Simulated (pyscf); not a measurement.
Optimised with ωB97X-D3(BJ)/def2-SVP in PySCF.

SMILES: Br[Si](F)(Br)Br
```xyz
5

F      0.2435     0.5386     0.1438
Si    -1.0668    -0.3963     0.1407
Br    -0.6128    -2.2067    -0.9845
Br    -2.6932     0.7056    -0.8030
Br    -1.5669    -0.8811     2.2058
```

### Question
What is the homolytic dissociation enthalpy (298 K, ωB97M-D3(BJ)/def2-TZVP) of the F–Si bond of F–Si(Br)(Br)–Br (SMILES F[Si](Br)(Br)Br), to F• + Br–Si•(Br)–Br?

### Answer
F–Si to F• + Br–Si•(Br)–Br: 148.6 kcal/mol. The 7 functionals that were run give +142.6 (PBE0-D3(BJ)) to +148.6 kcal/mol (ωB97M-D3(BJ)). Left out: the spin-orbit lowering of F. Elements up to Kr have no core potential and no relativistic terms here.
